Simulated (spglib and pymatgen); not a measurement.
Space group P6₃/mmc (No. 194); a = 5.142 Å, b = 5.142 Å, c = 4.186 Å, α = 90.00°, β = 90.00°, γ = 120.00°

| atom | site | symmetry | x | y | z |
|---|---|---|---|---|---|
| Mn | 6h | mm2 | 0.3160 | 0.1580 | 0.2500 |
| Ga | 2c | -6m2 | 0.3333 | 0.6667 | 0.2500 |

### Question
Expand the sites to the full conventional cell.

### Answer
8 atoms, in fractional coordinates:

```csv
atom,x,y,z
Mn,0.1580,0.3160,0.7500
Mn,0.1580,0.8420,0.7500
Mn,0.3160,0.1580,0.2500
Mn,0.6840,0.8420,0.7500
Mn,0.8420,0.1580,0.2500
Mn,0.8420,0.6840,0.2500
Ga,0.3333,0.6667,0.2500
Ga,0.6667,0.3333,0.7500
```

Coordinates from mp-1078584 of the Materials Project (computed, not measured). Worked out with spglib and pymatgen to 0.01 Å.
